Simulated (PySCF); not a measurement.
Gas-phase reaction: 2 C₂H₄ + 2 H → C₄H₁₀ (n-butane)

Computed with PySCF and rigid-rotor harmonic-oscillator thermochemistry at 1 bar. The comparison is the NASA 1993 polynomial table, which mixes measured and estimated data. † marks an energy on the PBE0/def2-TZVP geometry and frequencies. CCSD(T) freezes the core. Open shells (unrestricted): H (multiplicity 2); the rest are closed-shell singlets. CCSD(T) isn't extrapolated to the basis-set limit.

LDA/def2-TZVP† gives ΔH°(298 K) = -764.1 kJ.

Question: What does CCSD(T)/def2-SVP† give, and where does the table lie?

Answer: CCSD(T)/def2-SVP†: -659.2 kJ. Table: -666.8 kJ.
